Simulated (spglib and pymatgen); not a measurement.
```cif
data_In16Te12
_chemical_formula_sum 'In16 Te12'
_space_group_name_H-M_alt 'Pnnm'
_space_group_IT_number 58
_space_group_name_Hall '-P 2 2n'
_cell_length_a 12.97434
_cell_length_b 16.00885
_cell_length_c 4.47253
_cell_angle_alpha 90.000
_cell_angle_beta 90.000
_cell_angle_gamma 90.000
loop_
_space_group_symop_operation_xyz
  'x, y, z'
  '-x, -y, -z'
  '-x, -y, z'
  'x, y, -z'
  'x+1/2, -y+1/2, -z+1/2'
  '-x+1/2, y+1/2, z+1/2'
  '-x+1/2, y+1/2, -z+1/2'
  'x+1/2, -y+1/2, z+1/2'
loop_
_atom_site_label
_atom_site_type_symbol
_atom_site_symmetry_multiplicity
_atom_site_Wyckoff_symbol
_atom_site_fract_x
_atom_site_fract_y
_atom_site_fract_z
_atom_site_occupancy
In1 In 4 g 0.15408 0.21497 0.50000 1
In2 In 4 g 0.47308 0.18641 0.00000 1
In3 In 4 g 0.39191 0.42783 0.00000 1
In4 In 4 g 0.35436 0.04017 0.00000 1
Te1 Te 4 g 0.14792 0.42873 0.00000 1
Te2 Te 4 g 0.13914 0.77542 0.00000 1
Te3 Te 4 g 0.14199 0.09858 0.00000 1
```

Task: Decompose the zone-centre vibrations into irreducible representations and say which are IR or Raman active.

Result: Point group mmm, 28 atoms in the primitive cell, 84 modes. Γ = 14Ag + 14B1g + 7B2g + 7B3g + 7Au + 7B1u + 14B2u + 14B3u. Acoustic: B1u + B2u + B3u. IR active: 6B1u + 13B2u + 13B3u. Raman active: 14Ag + 14B1g + 7B2g + 7B3g. Silent: 7Au. (Labels as in phonopy's character tables, standard setting.)

Task: Can this crystal be polar, piezoelectric or chiral, and how many independent tensor components has it?

Result: 
- Point group: mmm
- Centre of inversion: yes
- Chiral (Sohncke) group: no
- Spontaneous polarisation: forbidden
- Dielectric tensor: 3 independent; non-zero ε11, ε22, ε33
- Piezoelectric tensor: all zero
- Elastic tensor: 9 independent; non-zero C11, C12, C13, C22, C23, C33, C44, C55, C66

(Cartesian frame: a along x, b in the xy plane; Voigt indices.)

Structure: Materials Project mp-617281, relaxed with DFT. Analysis: spglib and pymatgen, 0.01 Å.
